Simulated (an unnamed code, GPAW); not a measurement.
# nonane-1,9-dithiol between two Ir chains: relaxation, then transmission at several levels, part 2 of 5

Aim: the conductance of nonane-1,9-dithiol between two Ir chains after relaxation, and whether geometry, basis or functional moves it most.

GPAW 26.7.0 and the unnamed code; unnamed-code plane waves; relaxation of the junction with the lead ends held; PAW set soft_1 (the session's first sound run).

So far. Step 2 (Relaxation): The relaxation lowered the energy of the cell by 3.85 eV.

### Step 3. Plane-wave reference (PBE)

Plane waves give the reference curve, free of the bias of atom-centred orbitals.

This step: unnamed-code plane waves; Landauer transmission by layers, zero bias; PAW set soft_1 (unnamed code).

input.yaml

```yaml
crystal:
  lattice:
    - [16.5543084158, 0.0, 0.0]
    - [0.0, 10.7806395984, 0.0]
    - [0.0, 0.0, 47.0436721273]
  atoms:
    - { symbol: Ir, position: [0.5, 0.5, 0.0244453706] }
    - { symbol: Ir, position: [0.5, 0.5, 0.0733361118] }
    - { symbol: Ir, position: [0.5, 0.5, 0.122226853] }
    - { symbol: Ir, position: [0.5, 0.5, 0.1711175943] }
    - { symbol: Ir, position: [0.5, 0.5, 0.2200083355] }
    - { symbol: Ir, position: [0.5, 0.5, 0.2688990767] }
    - { symbol: Ir, position: [0.5752006139, 0.4030101844, 0.3035999081] }
    - { symbol: Ir, position: [0.5533171485, 0.2423544085, 0.3375269744] }
    - { symbol: S, position: [0.5437590831, 0.4339674346, 0.3501487487] }
    - { symbol: H, position: [0.6460614177, 0.5702253721, 0.3689136436] }
    - { symbol: H, position: [0.6765062164, 0.4122781744, 0.3730619113] }
    - { symbol: C, position: [0.6263240704, 0.4774761328, 0.3757406043] }
    - { symbol: C, position: [0.5932752414, 0.4803983018, 0.4062769536] }
    - { symbol: H, position: [0.5419459134, 0.5454063781, 0.4072613162] }
    - { symbol: H, position: [0.5693259842, 0.3883814748, 0.4119376823] }
    - { symbol: H, position: [0.689980266, 0.6025485363, 0.4187499318] }
    - { symbol: H, position: [0.704757695, 0.4480164358, 0.4294986939] }
    - { symbol: C, position: [0.658576529, 0.5213744752, 0.4277629884] }
    - { symbol: C, position: [0.6292305083, 0.5579584286, 0.4577953595] }
    - { symbol: H, position: [0.5794341796, 0.6255300517, 0.4557760901] }
    - { symbol: H, position: [0.5476657526, 0.4083091554, 0.4690990547] }
    - { symbol: H, position: [0.6791719161, 0.6088996123, 0.4679986987] }
    - { symbol: H, position: [0.6492266657, 0.3798687336, 0.478170421] }
    - { symbol: C, position: [0.6023186295, 0.4526937919, 0.4777643726] }
    - { symbol: C, position: [0.5847052304, 0.4952780597, 0.5086197908] }
    - { symbol: H, position: [0.5497780748, 0.5825237478, 0.50791848] }
    - { symbol: H, position: [0.5450463385, 0.4265224133, 0.5188856912] }
    - { symbol: H, position: [0.7043304153, 0.5705922613, 0.5146651871] }
    - { symbol: H, position: [0.6905275149, 0.4244105762, 0.5304538871] }
    - { symbol: C, position: [0.6607485665, 0.5147087579, 0.5269165869] }
    - { symbol: C, position: [0.649757359, 0.5816667635, 0.5557749188] }
    - { symbol: H, position: [0.6114447469, 0.6642990104, 0.5528038] }
    - { symbol: H, position: [0.5518239413, 0.4824942166, 0.5784044469] }
    - { symbol: H, position: [0.7094234619, 0.6169148105, 0.5623302021] }
    - { symbol: H, position: [0.6499584056, 0.4170179424, 0.5831682547] }
    - { symbol: C, position: [0.6162561491, 0.5041980325, 0.5805830993] }
    - { symbol: S, position: [0.6331660321, 0.5960335027, 0.6139799548] }
    - { symbol: Ir, position: [0.55947673, 0.5488204968, 0.6503259565] }
    - { symbol: Ir, position: [0.5949797048, 0.5387822491, 0.6968578552] }
    - { symbol: Ir, position: [0.5, 0.5, 0.7311009233] }
    - { symbol: Ir, position: [0.5, 0.5, 0.7799916645] }
    - { symbol: Ir, position: [0.5, 0.5, 0.8288824057] }
    - { symbol: Ir, position: [0.5, 0.5, 0.877773147] }
    - { symbol: Ir, position: [0.5, 0.5, 0.9266638882] }
    - { symbol: Ir, position: [0.5, 0.5, 0.9755546294] }
kpoints:
  mp_grid: { grid: [1, 1, 2] }
hamiltonian:
  xc: pbe
  pseudopotentials: { kind: paw, paw: { folder: soft_1 } }
scf:
  occupations: { method: fermi_dirac, width: 0.1 }
output:
  transmission:
    leads: [[0, 1]]
    e_range: [-2, 2]
    de: 0.025
    kmesh: [1, 1]
    reduced_basis: true
  write_potential: true
  write_density: true
  volumetric_format: npy
  elf: true
```

Run with:

```console
$ dft run input.yaml --threads 4 --pin off --max-ram 8192MiB --backend cpu --events-out ev --progress --plain --runs-dir out
```

Numbers of over 12 decimals in the logs are rounded to 6 here.

The program printed:

```text
Engine: dft, aarch64-unknown-linux-gnu
Pseudopotentials: kind: paw
Pseudopotential: Ir, paw, valence charge 17, recommended cutoff 420 eV (normal), soft_1/Ir.paw
Pseudopotential: S, paw, valence charge 6, recommended cutoff 420 eV (normal), soft_1/S.paw
Pseudopotential: H, paw, valence charge 1, recommended cutoff 420 eV (normal), soft_1/H.paw
Pseudopotential: C, paw, valence charge 4, recommended cutoff 420 eV (normal), soft_1/C.paw
Functional definition: PBE
  parameter kappa = 0.804
  parameter beta = 0.066725
  exchange = pbe_x(kappa = kappa, mu = beta*pi^2/3)
  correlation = pbe_c(beta = beta)
Error: memory limit exceeded: the `scf loop` phase needs 8.18 GiB against the run's memory maximum of 8.00 GiB; largest carriers: eigensolver slots 2.13 GiB, projector tables 1.59 GiB, wavefunctions 1.05 GiB, iteration grids 0.73 GiB, ion tables 0.71 GiB; wavefunction blocks cannot be spilled: output.elf is not yet supported with spilled wavefunction blocks
with nothing else changed it takes a maximum of at least 8.19 GiB, with nothing to spare, and 9.01 GiB leaves up to a tenth: --max-ram 9.01GiB where that set the maximum, else more of the term that did, and with no share typed, where 9.01 GiB is over 0.88 of the host's memory or its container's limit, a share of 0.88 or more that holds the maximum too (--max-ram-frac F), where one does; The budget is ten elevenths of [...]
```

The job ended after 4.1 s (4 threads of Arm Neoverse V1, shared host; peak memory 0.57 GiB).

The run ended with an error.

The program's message: “Error: memory limit exceeded: the `scf loop` phase needs 8.18 GiB against the run's memory maximum of 8.00 GiB; largest carriers: eigensolver slots 2.13 GiB, projector tables 1.59 GiB, wavefunctions 1 …”

### Step 4. Double-zeta polarised basis

Localised orbitals split the wire into layers that couple to their neighbours alone, which is what the Green's function method needs; double zeta with polarisation is the usual level for numbers.

This step: GPAW LCAO, PAW setups; Landauer transmission from Green's functions with principal layers (ASE), zero bias (GPAW 26.7.0).

run.py

```python
import json
import numpy as np
from ase import Atoms
from ase.transport.calculators import TransportCalculator
from gpaw import GPAW, FermiDirac
from gpaw.lcao.tools import get_lcao_hamiltonian
from scipy.linalg import eigh

# The junction with lead layers at both ends, along the third cell vector
device = Atoms(
    ['Ir', 'Ir', 'Ir', 'Ir', 'Ir', 'Ir', 'Ir', 'Ir', 'S', 'H', 'H', 'C', 'C', 'H', 'H', 'H', 'H', 'C', 'C', 'H', 'H', 'H', 'H', 'C', 'C', 'H', 'H', 'H', 'H', 'C', 'C', 'H', 'H', 'H', 'H', 'C', 'S', 'Ir', 'Ir', 'Ir', 'Ir', 'Ir', 'Ir', 'Ir', 'Ir'],
    positions=[
        [8.27715, 5.39032, 1.15000],
        [8.27715, 5.39032, 3.45000],
        [8.27715, 5.39032, 5.75000],
        [8.27715, 5.39032, 8.05000],
        [8.27715, 5.39032, 10.35000],
        [8.27715, 5.39032, 12.65000],
        [9.52205, 4.34471, 14.28245],
        [9.15978, 2.61274, 15.87851],
        [9.00156, 4.67845, 16.47228],
        [10.69510, 6.14739, 17.35505],
        [11.19909, 4.44462, 17.55020],
        [10.36836, 5.14750, 17.67622],
        [9.82126, 5.17900, 19.11276],
        [8.97154, 5.87983, 19.15907],
        [9.42480, 4.18700, 19.37906],
        [11.42215, 6.49586, 19.69953],
        [11.66678, 4.82990, 20.20520],
        [10.90228, 5.62075, 20.12354],
        [10.41648, 6.01515, 21.53637],
        [9.59213, 6.74361, 21.44138],
        [9.06623, 4.40183, 22.06814],
        [11.24322, 6.56433, 22.01638],
        [10.74750, 4.09523, 22.49489],
        [9.97097, 4.88033, 22.47579],
        [9.67939, 5.33941, 23.92734],
        [9.10120, 6.27998, 23.89435],
        [9.02287, 4.59818, 24.41029],
        [11.65970, 6.15135, 24.21174],
        [11.43121, 4.57542, 24.95450],
        [10.93824, 5.54889, 24.78809],
        [10.75628, 6.27074, 26.14569],
        [10.12204, 7.16157, 26.00592],
        [9.13506, 5.20160, 27.21027],
        [11.74401, 6.65074, 26.45408],
        [10.75961, 4.49572, 27.43438],
        [10.20169, 5.43558, 27.31276],
        [10.48163, 6.42562, 28.88387],
        [9.26175, 5.91664, 30.59372],
        [9.84948, 5.80842, 32.78275],
        [8.27715, 5.39032, 34.39367],
        [8.27715, 5.39032, 36.69367],
        [8.27715, 5.39032, 38.99367],
        [8.27715, 5.39032, 41.29367],
        [8.27715, 5.39032, 43.59367],
        [8.27715, 5.39032, 45.89367]],
    cell=[[16.55431, 0.0, 0.0], [0.0, 10.78064, 0.0], [0.0, 0.0, 47.04367]],
    pbc=True)

# One principal layer of the lead: the first 5 atoms of the device
lead = Atoms(
    ['Ir', 'Ir', 'Ir', 'Ir', 'Ir'],
    positions=[
        [8.27715, 5.39032, 1.15000],
        [8.27715, 5.39032, 3.45000],
        [8.27715, 5.39032, 5.75000],
        [8.27715, 5.39032, 8.05000],
        [8.27715, 5.39032, 10.35000]],
    cell=[[16.55431, 0.0, 0.0], [0.0, 10.78064, 0.0], [0.0, 0.0, 11.5]],
    pbc=True)

settings = dict(mode='lcao', basis='dzp', xc='PBE', h=0.2,
                occupations=FermiDirac(0.1), maxiter=250,
                mixer=dict(beta=0.1, nmaxold=8, weight=100.0),
                convergence=dict(density=0.0001))
energies = np.arange(-2, 2 + 1e-9, 0.025)
eta = 0.0001
n1, n2 = 1, 1
# k and -k transmit alike, so half of the mesh across the current serves
mesh = [(i, j) for i in range(n1) for j in range(n2) if (i, j) <= (-i % n1, -j % n2)]
weights = np.array([1 if (i, j) == (-i % n1, -j % n2) else 2 for i, j in mesh]) / (n1 * n2)


def ground_state(atoms, size, txt):
    atoms.calc = GPAW(kpts={'size': size, 'gamma': True}, symmetry={'tolerance': 1e-3}, txt=txt, **settings)
    atoms.get_potential_energy()
    return atoms.calc.get_fermi_level()


def blocks(atoms, fermi, points, nz, cells):
    """H - E_F S and S between cell 0 and the cells above it, at each point across the current."""
    kz = np.arange(nz) / nz
    calc = atoms.calc.fixed_density(kpts=[(*k, z) for k in points for z in kz], symmetry='off', txt=None)
    H, S = get_lcao_hamiltonian(calc)
    H = (H - fermi * S).reshape(len(H), len(points), nz, *S.shape[1:])
    S = S.reshape(H.shape[1:])
    phases = [np.exp(-2j * np.pi * kz * R) / nz for R in cells]
    return [(np.einsum('skzij,z->ksij', H, p), np.einsum('kzij,z->kij', S, p)) for p in phases]


def pair(a, b):
    return np.block([[a, b], [b.T.conj(), a]])


def count_channels(h, s, cells, nk=240):
    """Half the number of times that the lead's bands cross each energy, unfolded to its shortest repeat."""
    b = len(h) // cells
    bands = []
    for k in (np.arange(nk + 1) + 0.5) / nk:
        hk, sk = h[:b, :b].copy(), s[:b, :b].copy()
        for R in range(1, cells):
            phase, block = np.exp(2j * np.pi * k * R), slice(R * b, (R + 1) * b)
            hk += h[:b, block] * phase + (h[:b, block] * phase).T.conj()
            sk += s[:b, block] * phase + (s[:b, block] * phase).T.conj()
        w, u = eigh(sk)
        x = u[:, w > 1e-5] / w[w > 1e-5]**0.5  # drop near-dependent combinations
        bands.append(np.r_[eigh(x.T.conj() @ hk @ x, eigvals_only=True), [1e9] * (w <= 1e-5).sum()])
    below = np.array(bands)[:, :, None] < energies
    return (below[1:] != below[:-1]).sum((0, 1)) / 2


fermi_lead = ground_state(lead, (1, 1, 10), 'lead.txt')
fermi_device = ground_state(device, (1, 1, 2), 'device.txt')
T, channels, eigen, tail, misfit, shifts = [], [], [], 0.0, 0.0, []
for first in range(0, len(mesh), 54):
    points = [(i / n1, j / n2) for i, j in mesh[first:first + 54]]
    (H0k, S0k), (H1k, S1k), (H2k, _) = blocks(lead, fermi_lead, points, 5, range(3))
    [(Hk, Sk)] = blocks(device, fermi_device, points, 2, [0])
    tail = max(tail, abs(H2k).max())
    for H0, S0, H1, S1, H, S in zip(H0k, S0k, H1k, S1k, Hk, Sk):
        n = len(S0)
        # Shift the lead onto the potential of the device's first layer
        shift = ((H[:, 0, 0] - H0[:, 0, 0]) / S0[0, 0]).real.mean()
        shifts.append(shift)
        misfit = max(misfit, abs(H[:, :n, :n] - H0 - shift * S0).max())
        Tk, Ck, Ek = [], [], []
        for s in range(len(H)):
            t = s % len(H0)  # a lead without moments serves both spins
            h1, s1 = pair(H0[t] + shift * S0, H1[t] + shift * S1), pair(S0, S1)
            leads = dict(h1=h1, s1=s1, energies=energies, eta=eta, eta1=eta, eta2=eta)
            calc = TransportCalculator(h=H[s], s=S, eigenchannels=3, **leads)
            Tk.append(calc.get_transmission())
            Ek.append(np.sort(calc.eigenchannels_ne, axis=0)[::-1])
            Ck.append(count_channels(h1, s1, 10))
        T.append(Tk)
        channels.append(Ck)
        eigen.append(Ek)
T, channels = np.array(T), np.array(channels)
mean, open_channels = np.einsum('kse,k->se', T, weights), np.einsum('kse,k->se', channels, weights)

print(f'basis functions: device {len(S)}, principal layer {n}')
print(f'Fermi level: lead {fermi_lead:.4f} eV, device {fermi_device:.4f} eV; lead shifted by {np.mean(shifts):.4f} eV')
print(f'largest coupling past the next layer {tail:.2e} eV, largest misfit of the first layer {misfit:.3f} eV')
print('  E-E_F (eV)   ' + 'T (one spin)  channels')
for e, t, c in zip(energies, mean.T, open_channels.T):
    print(f'{e:10.3f}  ', *[f'{x:11.4e}' for x in t], *[f'{x:9.4f}' for x in c])

kT = 8.617333e-5 * 300
fine = np.linspace(energies[0], energies[-1], 4001)
both = np.exp(np.interp(fine, energies, np.log(np.maximum(mean.sum(0) * 2 / len(mean), 1e-30))))
fermi = lambda mu: 1 / (1 + np.exp(np.clip((fine - mu) / kT, -200, 200)))
slope = fermi(0) * (1 - fermi(0)) / kT
G = np.trapezoid(both * slope, fine) / 2
seebeck = -np.trapezoid(both * slope * fine, fine) / (2 * G * 300) * 1e6
print(f'conductance at 300 K: {G:.5g} G0 a cell; thermopower {seebeck:.4g} uV/K')
bias = [0.1, 0.2, 0.5, 1.0, 1.5, 2.0]
current = [38.74 * np.trapezoid(both * (fermi(V / 2) - fermi(-V / 2)), fine) for V in bias]
for V, I in zip(bias, current):
    print(f'current from the zero-bias T(E) at {V} V: {I:.5g} uA')
zero = abs(energies).argmin()
json.dump(dict(energies=energies.tolist(), T=mean.tolist(), channels=open_channels.tolist(), G=G, seebeck=seebeck,
               bias=bias, current=current, tail=tail, misfit=misfit, shift=np.mean(shifts), n_device=len(S), n_lead=n,
               fermi=[fermi_lead, fermi_device], energy=device.get_potential_energy(),
               moments=device.get_magnetic_moments().tolist(), mesh=mesh, weights=weights.tolist(),
               T_k=T[:, :, zero].tolist(), eigen=np.array(eigen[0]).tolist()), open('result.json', 'w'))
```

Run with:

```console
$ OMP_NUM_THREADS=1 OPENBLAS_NUM_THREADS=1 python run.py
```

The program printed:

```text
basis functions: device 665, principal layer 135
Fermi level: lead -4.7064 eV, device -4.1191 eV; lead shifted by -0.0174 eV
largest coupling past the next layer 1.48e-06 eV, largest misfit of the first layer 0.170 eV
  E-E_F (eV)   T (one spin)  [channel counts left out]
    -2.000    4.8007e-05
    -1.975    4.6017e-05
    -1.950    4.3984e-05
    -1.925    4.1542e-05
    -1.900    3.8677e-05
    -1.875    3.5496e-05
    -1.850    3.2423e-05
    -1.825    2.9640e-05
    -1.800    2.7383e-05
    -1.775    2.5879e-05
    -1.750    2.5486e-05
    -1.725    2.7195e-05
    -1.700    3.4441e-05
    -1.675    6.8813e-05
    -1.650    2.9036e-04
    -1.625    3.7015e-05
[...]
1.825    5.2801e-06
     1.850    5.3396e-06
     1.875    5.4273e-06
     1.900    5.5644e-06
     1.925    6.7496e-06
     1.950    7.8327e-06
     1.975    8.6848e-06
     2.000    9.6177e-06
conductance at 300 K: 1.5167e-05 G0 a cell; thermopower 23.67 uV/K
current from the zero-bias T(E) at 0.1 V: 0.00011683 uA
current from the zero-bias T(E) at 0.2 V: 0.00022999 uA
current from the zero-bias T(E) at 0.5 V: 0.00053479 uA
current from the zero-bias T(E) at 1.0 V: 0.0010353 uA
current from the zero-bias T(E) at 1.5 V: 0.0021003 uA
current from the zero-bias T(E) at 2.0 V: 0.0042208 uA
```

This step gave:

```yaml
conductance: 1.52e-5 G₀
largest_coupling_past_the_next_principal_layer: 1.48e-6 eV
largest_misfit_of_the_first_principal_layer: 0.1697 eV
shift_that_aligns_the_lead: -0.01741 eV
basis_functions_of_the_junction: 665
basis_functions_of_a_principal_layer: 135
transmission_at_the_fermi_level_one_spin: 1.52e-5
```

One spin. Table of transmission, zone mean by energy, zero at the Fermi level:

energy (eV), transmission, zone mean and a bar:
```
   -2.000    0.00005 #####
   -1.900    0.00004 ####
   -1.800    0.00003 ###
   -1.700    0.00003 ###
   -1.650    0.00029 ##############################
   -1.600    0.00001 #
   -1.500    0.00000 
   -1.400    0.00000 
   -1.300    0.00000 
   -1.200    0.00001 
   -1.100    0.00002 ##
   -1.000    0.00005 #####
   -0.900    0.00009 ##########
   -0.875    0.00010 ##########
   -0.800    0.00005 #####
   -0.700    0.00002 ##
   -0.600    0.00003 ###
   -0.500    0.00002 ##
   -0.400    0.00001 #
   -0.300    0.00001 
   -0.200    0.00001 #
   -0.100    0.00002 ##
    0.000    0.00002 #
    0.100    0.00001 #
    0.200    0.00001 #
    0.300    0.00002 #
    0.400    0.00001 #
    0.500    0.00002 #
    0.600    0.00003 ###
    0.700    0.00004 ####
    0.800    0.00004 ####
    0.875    0.00005 #####
    0.900    0.00005 #####
    1.000    0.00004 ###
    1.100    0.00002 ##
    1.200    0.00001 #
    1.300    0.00001 
    1.400    0.00001 #
    1.500    0.00001 
    1.600    0.00001 
    1.700    0.00001 
    1.800    0.00001 
    1.900    0.00001 
    2.000    0.00001 #
```

Not self-consistent under bias; the bias window is split evenly. The current through one cell, from the zero-bias transmission by bias:

```csv
bias (V),"current through one cell, from the zero-bias transmission (nA)"
0.100,0.117
0.200,0.230
0.500,0.535
1.000,1.04
1.500,2.10
2.000,4.22
```

Table of transmission of the three most open eigenchannels by energy, zero at the Fermi level:

```csv
energy (eV),channel 1,channel 2,channel 3
-2.000,4.7e-5,7.5e-7,5.2e-9
-1.900,3.8e-5,4.7e-7,2.5e-9
-1.800,2.7e-5,3.4e-7,1.4e-9
-1.700,3.4e-5,2.1e-7,1.4e-9
-1.600,1.3e-5,2.3e-7,7.3e-10
-1.500,4.6e-6,3.4e-7,1.0e-10
-1.400,2.5e-6,3.7e-7,7.3e-12
-1.300,3.4e-6,3.4e-7,5.7e-10
-1.200,6.7e-6,3.1e-7,9.4e-10
-1.100,1.7e-5,2.6e-7,9.8e-10
-1.000,4.8e-5,2.9e-7,1.0e-9
-0.900,9.4e-5,5.2e-7,9.6e-10
-0.800,5.0e-5,1.9e-6,7.9e-10
-0.700,1.8e-5,1.3e-6,6.8e-10
-0.600,2.8e-5,1.1e-7,8.8e-10
-0.500,2.0e-5,4.3e-8,7.2e-10
-0.400,9.9e-6,7.4e-8,8.8e-10
-0.300,6.3e-6,1.2e-7,1.1e-9
-0.200,1.2e-5,1.8e-7,7.7e-10
-0.100,1.9e-5,2.1e-7,6.7e-10
0.000,1.5e-5,1.8e-7,5.9e-10
0.100,9.1e-6,4.6e-8,1.4e-10
0.200,1.3e-5,1.3e-8,4.1e-11
0.300,1.6e-5,8.4e-9,1.9e-11
0.400,1.4e-5,6.5e-9,3.5e-11
0.500,1.6e-5,5.1e-9,3.5e-11
0.600,2.8e-5,3.8e-9,1.7e-11
0.700,3.9e-5,2.7e-9,8.5e-12
0.800,4.3e-5,1.8e-9,4.0e-12
0.900,4.7e-5,1.3e-9,0
1.000,3.5e-5,2.7e-9,0
1.100,2.3e-5,5.0e-9,0
1.200,1.5e-5,1.2e-8,0
1.300,6.7e-6,2.7e-8,0
1.400,8.0e-6,8.0e-9,0
1.500,6.6e-6,1.5e-8,1.1e-12
1.600,5.7e-6,2.7e-8,2.4e-12
1.700,5.3e-6,4.4e-8,3.7e-12
1.800,5.2e-6,6.2e-8,4.4e-12
1.900,5.5e-6,2.7e-8,1.5e-12
2.000,9.6e-6,0,0
```

Couplings past the next layer reach 1.5e-6 eV, small enough to drop; the matrix elements of the cell's first layer differ from the bulk lead's by up to 0.17 eV. That layer keeps its own values in the calculation, and only beyond it is the lead taken as perfect. The Fermi levels of lead and junction count from different zeros of potential, one for each periodic cell; with both set to zero, the small remaining shift is what aligns them. Without spin-orbit coupling, which is large for these atoms, channel counts and T are those of the scalar-relativistic bands. By hand: G = 1.52e-5 × 77.48 μS = 0.00118 μS, a resistance of 8.5e5 kΩ; at 0.1 V a linear junction would pass 1.2e-4 μA, and the integral over the bias window gives 1.2e-4 μA.

(Continued in part 3 of 5.)

[Logs are printed without paths, hosts, clocks, repeated set-up lines and the standing remarks that a program may print on its own settings, such as how far it seeks lower states.]

[Hosts, paths, dates, database ids (printed as entryN), source tags and the programs' standing remarks are cut or masked in the printed files.]
